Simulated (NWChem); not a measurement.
```tsv
	SMILES	formula	geometry optimised at
A	[OH][Sn][Cl]	SnHOCl, singlet	PBE0/def2-SVP
B	C#CC=C=CCl	C5H3Cl	PBE-D3(BJ)/def2-SVP
C	C/C=C\C	C4H8	B3LYP/6-31G* (spherical d)
D	C[Si@@H](F)[SiH2]F	CH6F2Si2	PBE0/def2-SVP
```

Task: Rank by dipole moment, lowest first, as NWChem gives it at r2SCAN/def2-SVP; def2 core potentials past Kr. Flexible species stand in one conformer each, which need not be the lowest.

Result: C (0.27 D), B (1.35 D), A (1.61 D), D (2.76 D)
